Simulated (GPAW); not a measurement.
# A self-consistent single point of Cs3LiCl4 (Amm2, 8 atoms in the cell) with GPAW

Level of theory: PBEsol, GPAW PAW datasets PBEsol (made by gpaw-setup) (plane waves; GPAW 25.7.0).

The input file:

```python
from ase import Atoms
from ase.units import GPa
from gpaw import GPAW

atoms = Atoms(['Cs', 'Cs', 'Cs', 'Li', 'Cl', 'Cl', 'Cl', 'Cl'],
              cell=[[10.344461, 0.000000, 0.000000],
                    [0.000000, 2.225278, 6.673204],
                    [0.000000, -2.225278, 6.673204]],
              scaled_positions=[[0.230300, 0.323090, 0.323090],
                                [0.769700, 0.323090, 0.323090],
                                [0.500000, 0.094010, 0.094010],
                                [0.000000, 0.543140, 0.543140],
                                [0.500000, 0.830440, 0.830440],
                                [0.219670, 0.608220, 0.608220],
                                [0.780330, 0.608220, 0.608220],
                                [0.000000, 0.933270, 0.933270]],
              pbc=True)

calc = GPAW(mode={'name': 'pw', 'ecut': 600},
            xc='PBEsol',
            kpts={'size': (2, 3, 3), 'gamma': True},
            occupations={'name': 'fixed-uniform'},
            nbands=-4,
            convergence={'density': 1e-05, 'bands': -2},
            symmetry={'symmorphic': False, 'tolerance': 0.0005},
            maxiter=120)

atoms.calc = calc

energy = atoms.get_potential_energy()
print('Energy (eV):', round(energy, 6))
forces = atoms.get_forces()
print('Forces (eV/Ang):')
print(forces.round(5))
stress = atoms.get_stress()
print('Stress (GPa, Voigt):', (stress / GPa).round(4))
```

Log, with long lists cut:

```
Input parameters:
  convergence: {bands: -2,
                density: 1e-05}
  kpts: {gamma: True,
         size: (2, 3, 3)}
  maxiter: 120
  mode: {ecut: 600,
         name: pw}
  nbands: -4
  occupations: {name: fixed-uniform}
  symmetry: {symmorphic: False,
             tolerance: 0.0005}
  xc: PBEsol

species:
  Cs:
    name: Caesium
    Z: 55.0
    valence: 9
    core: 46
    charge: 0.0
    file: Cs.PBEsol.gz

    # Using partial waves for Cs as LCAO basis

  Li:
    name: Lithium
    Z: 3.0
    valence: 1
    core: 2
    charge: 0.0
    file: Li.PBEsol.gz

    # Using partial waves for Li as LCAO basis

  Cl:
    name: Chlorine
    Z: 17.0
    valence: 7
    core: 10
    charge: 0.0
    file: Cl.PBEsol.gz

    # Using partial waves for Cl as LCAO basis

Reference energy: -685490.660988  # eV

Spin-paired calculation

Convergence criteria:
 Maximum [total energy] change in last 3 cyles: 0.0005 eV / valence electron
 Maximum integral of absolute [dens]ity change: 1e-05 electrons / valence electron
 Maximum integral of absolute [eigenst]ate change: 4e-08 eV^2 / valence electron
 Maximum number of scf [iter]ations: 120

Symmetries present (total): 4
Symmetries with fractional translations: 0
18 k-points: 2 x 3 x 3 Monkhorst-Pack grid + [1/4,0.000000,0.000000]
8 k-points in the irreducible part of the Brillouin zone
       k-points in crystal coordinates                weights
   0:     0.00000000    0.00000000    0.00000000          1/18
   1:     0.00000000    0.33333333   -0.33333333          2/18
   2:     0.00000000    0.33333333    0.00000000          4/18
   3:     0.00000000    0.33333333    0.33333333          2/18
   4:     0.50000000    0.00000000    0.00000000          1/18
   5:     0.50000000    0.33333333   -0.33333333          2/18
   6:     0.50000000    0.33333333    0.00000000          4/18
   7:     0.50000000    0.33333333    0.33333333          2/18

Wave functions: Plane wave expansion
  Cutoff energy: 600.000 eV
  Number of coefficients (min, max): 10187, 10274
  Pulay-stress correction: 0.000000 eV/Ang^3 (de/decut=0.000000)

Occupation numbers: # Uniform distribution of occupation numbers

Eigensolver

Densities:
  Coarse grid: 60*40*40 grid
  Fine grid: 120*80*80 grid
  Total Charge: 0.000000

Density mixing:
  Method: separate
  Backend: pulay
  Linear mixing parameter: 0.05
  old densities: 5
  Damping of long wavelength oscillations: 50

Hamiltonian:
  XC and Coulomb potentials evaluated on a 120*80*80 grid
  External potential:
    NoExternalPotential

XC parameters: PBEsol with 2 nearest neighbor stencil

Number of atoms: 8
Number of atomic orbitals: 35
Number of bands in calculation: 32
Number of valence electrons: 56
Bands to converge: 30

Density initialized from atomic densities
  32 bands from LCAO basis set

Atomic positions and initial magnetic moments

Positions:
   0 Cs     2.382329   -0.000000    4.312091    ( 0.0000,  0.0000,  0.0000)
   1 Cs     7.962132   -0.000000    4.312091    ( 0.0000,  0.0000,  0.0000)
   2 Cs     5.172231   -0.000000    1.254696    ( 0.0000,  0.0000,  0.0000)
   3 Li     0.000000    0.000000    7.248968    ( 0.0000,  0.0000,  0.0000)
   4 Cl     5.172231   -0.000000   11.083391    ( 0.0000,  0.0000,  0.0000)
   5 Cl     2.272368   -0.000000    8.117552    ( 0.0000,  0.0000,  0.0000)
   6 Cl     8.072093   -0.000000    8.117552    ( 0.0000,  0.0000,  0.0000)
   7 Cl     0.000000    0.000000   12.455802    ( 0.0000,  0.0000,  0.0000)

Unit cell:
           periodic     x           y           z      points  spacing
  1. axis:    yes   10.344461    0.000000    0.000000    60     0.1724
  2. axis:    yes    0.000000    2.225278    6.673204    40     0.1056
  3. axis:    yes    0.000000   -2.225278    6.673204    40     0.1056

  Lengths:  10.344461   7.034452   7.034452
  Angles:   36.883446  90.000000  90.000000

Effective grid spacing dv^(1/3) = 0.1474

     iter     time        total  log10-change:
                         energy   eigst   dens
iter:   1 --:--:--   -28.940646   -0.32
iter:   2 --:--:--   -28.674081   -1.19  -1.17
iter:   3 --:--:--   -27.731887   -1.28  -1.22
iter:   4 --:--:--   -27.514357   -1.35  -1.40
iter:   5 --:--:--   -27.570893   -1.81  -1.54
iter:   6 --:--:--   -27.508797   -1.94  -1.84
iter:   7 --:--:--   -27.505331   -2.22  -2.07
iter:   8 --:--:--   -27.497773c  -2.11  -2.07
iter:   9 --:--:--   -27.496693c  -2.42  -2.69
iter:  10 --:--:--   -27.496702c  -2.62  -2.87
iter:  11 --:--:--   -27.496937c  -2.72  -2.87
iter:  12 --:--:--   -27.497575c  -2.91  -2.82
iter:  13 --:--:--   -27.497127c  -3.11  -2.96
   [... 13 lines left out ...]
iter:  27 --:--:--   -27.497111c  -4.13  -4.36
iter:  28 --:--:--   -27.497111c  -4.25  -4.64
iter:  29 --:--:--   -27.497111c  -4.48  -4.67
iter:  30 --:--:--   -27.497111c  -4.31  -4.74
iter:  31 --:--:--   -27.497111c  -4.17  -4.68
iter:  32 --:--:--   -27.497111c  -4.31  -5.10c
iter:  33 --:--:--   -27.497111c  -4.44  -5.07c
iter:  34 --:--:--   -27.497111c  -4.67  -5.28c
iter:  35 --:--:--   -27.497111c  -4.77  -5.32c
iter:  36 --:--:--   -27.497111c  -4.54  -5.37c
iter:  37 --:--:--   -27.497111c  -4.76  -5.38c
   [... 70 lines left out ...]
iter: 108 --:--:--   -27.497111c  -6.89  -11.88c
iter: 109 --:--:--   -27.497111c  -7.09  -12.21c
iter: 110 --:--:--   -27.497111c  -7.22  -12.27c
iter: 111 --:--:--   -27.497111c  -7.36  -12.30c
iter: 112 --:--:--   -27.497111c  -7.22  -12.32c
iter: 113 --:--:--   -27.497111c  -7.48c -12.59c

Converged after 113 iterations.

Dipole moment: (-0.000000, -0.000000, -8.653557) |e|*Ang

Energy contributions relative to reference atoms: (reference = -685490.660988)

Kinetic:        +14.793543
Potential:      -16.550651
External:        +0.000000
XC:             -25.807486
Entropy (-ST):   +0.000000
Local:           +0.067484
SIC:             +0.000000
--------------------------
Free energy:    -27.497111
Extrapolated:   -27.497111

Showing only first 2 kpts
 Kpt  Band  Eigenvalues  Occupancy
  0    26      0.29502    2.00000
  0    27      0.38634    2.00000
  0    28      4.86585    0.00000
  0    29      6.01484    0.00000

  1    26      0.23183    2.00000
  1    27      0.23480    2.00000
  1    28      6.16702    0.00000
  1    29      6.74347    0.00000

Fermi level: 2.62609

Gap: 4.480 eV
Transition (v -> c):
  (s=0, k=0, n=27, [0.00, 0.00, 0.00]) -> (s=0, k=0, n=28, [0.00, 0.00, 0.00])
No difference between direct/indirect transitions
Energy (eV): -27.497111

Forces in eV/Ang:
  0 Cs    0.01457    0.00000    0.00421
  1 Cs   -0.01457    0.00000    0.00421
  2 Cs    0.00000    0.00000   -0.01080
  3 Li    0.00000    0.00000    0.02529
  4 Cl    0.00000    0.00000   -0.00828
  5 Cl   -0.00156    0.00000    0.00622
  6 Cl    0.00156    0.00000    0.00622
  7 Cl    0.00000    0.00000   -0.02705

Stress tensor:
     0.011625     0.000000     0.000000
     0.000000     0.010310     0.000000
     0.000000     0.000000     0.010088
Stress (GPa, Voigt): [1.8625 1.6518 1.6162 0.     0.     0.    ]
```

The run converged in 113 iterations. GPAW prints stress with tension positive.

The starting cell comes from a database of computed structures (which also holds hypothetical and non-ambient phases and stackings), without a prior relaxation at this level. Its lattice was rescaled by a random factor within 2.5 % of one.

Cost on one core of a shared machine: roughly 5 min.
